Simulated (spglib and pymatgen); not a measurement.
```cif
data_Br4Ca6Cu4O8
_chemical_formula_sum 'Ca6 Cu4 Br4 O8'
_space_group_name_H-M_alt 'I4/mmm'
_space_group_IT_number 139
_space_group_name_Hall '-I 4 2'
_cell_length_a 3.87951
_cell_length_b 3.87951
_cell_length_c 23.91801
_cell_angle_alpha 90.000
_cell_angle_beta 90.000
_cell_angle_gamma 90.000
loop_
_atom_site_label
_atom_site_type_symbol
_atom_site_symmetry_multiplicity
_atom_site_Wyckoff_symbol
_atom_site_fract_x
_atom_site_fract_y
_atom_site_fract_z
_atom_site_occupancy
Ca1 Ca 4 e 0.00000 0.00000 0.13257 1
Ca2 Ca 2 a 0.00000 0.00000 0.00000 1
Cu1 Cu 4 e 0.00000 0.00000 0.43424 1
Br1 Br 4 e 0.00000 0.00000 0.30788 1
O1 O 8 g 0.00000 0.50000 0.06784 1
```

How many optical modes are there at Γ, of which symmetry, and which show in IR and Raman spectra?

Point group 4/mmm, 11 atoms in the primitive cell, 33 modes. Γ = 4A1g + B1g + 5Eg + 5A2u + B2u + 6Eu. Acoustic: A2u + Eu. IR active: 4A2u + 5Eu. Raman active: 4A1g + B1g + 5Eg. Silent: B2u. (Labels as in phonopy's character tables, standard setting.)

The structure is the DFT-relaxed one (GGA, GGA+U or r2SCAN) of Materials Project entry mp-545706. Worked out with spglib and pymatgen to 0.01 Å.
